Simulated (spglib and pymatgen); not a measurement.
Space group P2₁/c (No. 14); a = 12.4902 Å, b = 7.8738 Å, c = 12.0162 Å, α = 90.00°, β = 109.75°, γ = 90.00°

```json
[
 {"atom": "La", "site": "4e", "symmetry": "1", "x": "0.3488", "y": "0.6042", "z": "0.0948"},
 {"atom": "Tl", "site": "4e", "symmetry": "1", "x": "0.1294", "y": "0.4099", "z": "0.3754"},
 {"atom": "P", "site": "4e", "symmetry": "1", "x": "0.3205", "y": "0.0981", "z": "0.2525"},
 {"atom": "P", "site": "4e", "symmetry": "1", "x": "0.2071", "y": "0.8825", "z": "0.2663"},
 {"atom": "Se", "site": "4e", "symmetry": "1", "x": "0.1257", "y": "0.7877", "z": "0.0841"},
 {"atom": "Se", "site": "4e", "symmetry": "1", "x": "0.2084", "y": "0.2899", "z": "0.1377"},
 {"atom": "Se", "site": "4e", "symmetry": "1", "x": "0.6710", "y": "0.1886", "z": "0.1341"},
 {"atom": "Se", "site": "4e", "symmetry": "1", "x": "0.4089", "y": "0.1922", "z": "0.4343"},
 {"atom": "Se", "site": "4e", "symmetry": "1", "x": "0.1078", "y": "0.9811", "z": "0.3711"},
 {"atom": "Se", "site": "4e", "symmetry": "1", "x": "0.5544", "y": "0.4762", "z": "0.3178"}
]
```

Task: List all atoms of the conventional cell.

Result: 40 atoms, in fractional coordinates:

```tsv
atom	x	y	z
La	0.3488	0.6042	0.0948
La	0.3488	0.8958	0.5948
La	0.6512	0.1042	0.4052
La	0.6512	0.3958	0.9052
Tl	0.1294	0.0901	0.8754
Tl	0.1294	0.4099	0.3754
Tl	0.8706	0.5901	0.6246
Tl	0.8706	0.9099	0.1246
P	0.3205	0.0981	0.2525
P	0.3205	0.4019	0.7525
P	0.6795	0.5981	0.2475
P	0.6795	0.9019	0.7475
P	0.2071	0.6175	0.7663
P	0.2071	0.8825	0.2663
P	0.7929	0.1175	0.7337
P	0.7929	0.3825	0.2337
Se	0.1257	0.7123	0.5841
Se	0.1257	0.7877	0.0841
Se	0.8743	0.2123	0.9159
Se	0.8743	0.2877	0.4159
Se	0.2083	0.2101	0.6377
Se	0.2083	0.2899	0.1377
Se	0.7917	0.7101	0.8623
Se	0.7917	0.7899	0.3623
Se	0.3290	0.6886	0.3659
Se	0.3290	0.8114	0.8659
Se	0.6710	0.1886	0.1341
Se	0.6710	0.3114	0.6341
Se	0.4089	0.1922	0.4343
Se	0.4089	0.3078	0.9343
Se	0.5911	0.6922	0.0657
Se	0.5911	0.8078	0.5657
Se	0.1078	0.5189	0.8711
Se	0.1078	0.9811	0.3711
Se	0.8922	0.0189	0.6289
Se	0.8922	0.4811	0.1289
Se	0.4456	0.5238	0.6822
Se	0.4456	0.9762	0.1822
Se	0.5544	0.0238	0.8178
Se	0.5544	0.4762	0.3178
```

Structure: Materials Project mp-1195547, relaxed with DFT. (spglib and pymatgen; tolerance 0.01 Å.)
